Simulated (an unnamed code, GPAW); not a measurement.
## One structure in several programs: LaSiNi4 (P1, 6 atoms in the cell)

Self-consistent single point, at a second geometry (lattice scaled by 0.98). First geometry:

```yaml
crystal:
  lattice:
    - [2.60688, -4.11702, 0.00000]
    - [2.60688, 4.11702, 0.00000]
    - [0.00000, 0.00000, 3.94953]
  atoms:
    - { symbol: La, position: [0.00599, 0.01195, 0.00905] }
    - { symbol: Si, position: [0.48934, 0.51531, 0.49364] }
    - { symbol: Ni, position: [0.34440, 0.65339, 0.99896] }
    - { symbol: Ni, position: [0.65528, 0.33872, 0.98606] }
    - { symbol: Ni, position: [0.50329, 0.00002, 0.48381] }
    - { symbol: Ni, position: [0.00170, 0.48060, 0.52848] }
```

Shared settings, as the unnamed code writes them: kpoints.mp_grid.grid = 4 4 5; scf.occupations.method = fermi_dirac; scf.occupations.width = 0.1 eV. Potentials and cutoffs stand in the table.

```tsv
code	model	ΔF from the first geometry (meV/atom)	pressure (GPa)	largest force (eV/Å)	cutoff
unnamed code	LDA (PW92), PAW files made with PBE	-5.4	4.08	1.470	420 eV
GPAW	LDA (Perdew-Wang 92), GPAW PAW datasets LDA (gpaw-data 1.0.1)	0.9	5.56	1.532	850 eV
```

Size of the force on each atom (eV/Å): Sizes of forces hide their directions.

```json
[
 {"code": "unnamed code", "La1": "0.697", "Si2": "1.387", "Ni3": "0.638", "Ni4": "0.667", "Ni5": "0.606", "Ni6": "1.470"},
 {"code": "GPAW", "La1": "0.742", "Si2": "1.448", "Ni3": "0.689", "Ni4": "0.690", "Ni5": "0.632", "Ni6": "1.532"}
]
```

On the unnamed code's run: spin polarisation is off.

The spread over the programs that give each value: ΔF from the first geometry within 6.3 meV/atom; pressure within 1.48 GPa; largest force within 0.062 eV/Å.

The unnamed code's pressure is given at a fixed set of plane waves, as the other plane-wave codes print theirs; with its correction for the finite basis it is 4.13 GPa.

The starting cell comes from a database of computed structures (which also holds hypothetical and non-ambient phases and stackings), without a prior relaxation at this level. Its atoms were displaced at random from the sites of space group no. 65. For this run, on top of that: lattice scaled by 0.98.

Keys are those of the unnamed code.
